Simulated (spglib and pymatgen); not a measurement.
Space group P-4m2 (No. 115); a = 4.5631 Å, b = 4.5631 Å, c = 6.5395 Å, α = 90.00°, β = 90.00°, γ = 90.00°

```json
[
 {"atom": "In", "site": "1c", "symmetry": "-4m2", "x": "0.5000", "y": "0.5000", "z": "0.5000"},
 {"atom": "Ag", "site": "1a", "symmetry": "-4m2", "x": "0.0000", "y": "0.0000", "z": "0.0000"},
 {"atom": "Te", "site": "2g", "symmetry": "2mm.", "x": "0.0000", "y": "0.5000", "z": "0.2433"}
]
```

Problem. How many optical modes are there at Γ, of which symmetry, and which show in IR and Raman spectra?

Solution. Point group -42m, 4 atoms in the primitive cell, 12 modes. Γ = A1 + 3B2 + 4E. Acoustic: B2 + E. IR active: 2B2 + 3E. Raman active: A1 + 2B2 + 3E. Silent: none. (Labels as in phonopy's character tables, standard setting.)

Coordinates from mp-1223798 of the Materials Project (computed, not measured). Analysis: spglib and pymatgen, 0.01 Å.
